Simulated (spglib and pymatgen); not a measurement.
**NdGa$_{3}$Pt in I-4m2**

Space group I-4m2 (No. 119); a = b = 4.1859 Å, c = 10.7769 Å, α = β = γ = 90.00°

```csv
atom,site,symmetry,x,y,z
Nd,2a,-4m2,0.0000,0.0000,0.0000
Ga,4e,2mm.,0.0000,0.0000,0.3853
Ga,2c,-4m2,0.0000,0.5000,0.2500
Pt,2d,-4m2,0.5000,0.0000,0.2500
```

Q: What layers does a cut along (101) meet, and what is the surface unit cell?

A: Surface mesh 4.186 Å × 6.148 Å, angle 109.9°, area 24.20 Å². The stacking repeats (up to a lateral shift) every 3.902 Å. Layers (atoms within 0.1 Å grouped), per mesh:

```
layer  height (Å)  atoms  gap to next (Å)
-----  ----------  -----  ---------------
1            0.00     Nd             0.98
2            0.98     Ga             0.53
3            1.50     Ga             0.90
4            2.40     Ga             0.53
5            2.93     Pt             0.98
```

Structure: Materials Project mp-1220160, relaxed with DFT. By spglib and pymatgen, symprec 0.01 Å.
